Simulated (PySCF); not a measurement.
Gas-phase reaction: 2 HOCl + H2O2 → 2 HCl + 2 HO2

Method: PySCF energies (xtb for GFN2) plus ideal-gas RRHO corrections (1 bar). 'Table' is the NASA 1993 thermochemical table (part measured, part estimated). S°(298 K) at PBE0/def2-TZVP differs from the NASA 1993 table for H2O2 (-8 J/mol/K); whether the harmonic model or the table's entry is off was not settled. † marks an energy on the PBE0/def2-TZVP geometry and frequencies; other levels use their own. CCSD(T) freezes the core. Open shells (unrestricted): HO2 (multiplicity 2); the rest are closed-shell singlets. GFN2 has no spin-polarisation term. No R ln 2 is added for the mirror-image form of H2O2. CCSD(T) isn't extrapolated to the basis-set limit; its ΔH°(298 K) is 52.1 kJ in def2-SVP and 109.3 kJ in def2-TZVPP. The harmonic model lacks anharmonicity and excited electronic states, which grow with temperature; levels with a mode under 35 cm⁻¹ are left out. Internal rotation in H2O2 is treated as a harmonic vibration of one conformer, which makes the entropy rough. The table's entry may be an old estimate for HOCl, HO2 (not checked at source). Warning, point group unlike the PBE0 one: H2O2 (GFN2-xTB).

log10 K (1 bar standard state):

```csv
T (K),table,BLYP/def2-TZVP†,CCSD(T)/def2-TZVPP†,GFN2-xTB
600,-4.4,-0.2,-2.6,-27.0
1400,1.9,3.9,2.9,-7.7
1600,2.5,4.3,3.4,-5.9
2000,3.4,4.8,4.1,-3.4
2500,4.0,5.3,4.7,-1.4
```
Ten kJ in ΔG° is worth 0.87 decades in K at 600 K and 0.21 at 2500 K.
